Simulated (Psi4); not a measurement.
HNa, triplet, at the geometry of the source list (a higher spin typed on purpose: for a closed-shell molecule this is an excited state). Base run: Psi4 with BLYP/aug-cc-pVDZ.

Psi4 was given this input:
```
memory 2 GB

molecule mol {
0 3
Na    0.434500    0.131800   -0.635400
H    -0.434500   -0.131800    0.635400
}

set {
  basis aug-cc-pvdz
  reference uks
}

energy('blyp')
print_variables()
```

Each row names what was changed in the base input (with any setting that the change needs).

| change | ΔE vs base (mEh) | point group used | SCF cycles |
|---|---|---|---|
| base | 0.000 | c2v | 5 |
| jitter_ang = 0.002 | 0.064 | c2v | 5 |
| symmetry = cs | 0.000 | cs | 5 |
| symmetry = c2 | 0.000 | c2 | 5 |
| molecule keys = no_reorient | 0.000 | c1 | 5 |
| molecule keys = symmetry c1, no_reorient, no_com | 0.000 | c1 | 5 |
| molecule keys = symmetry c1 | 0.000 | c1 | 5 |

Open shells are given as the SCF converged; they aren't shown to be the lowest states, and a large step between rows can be another state.
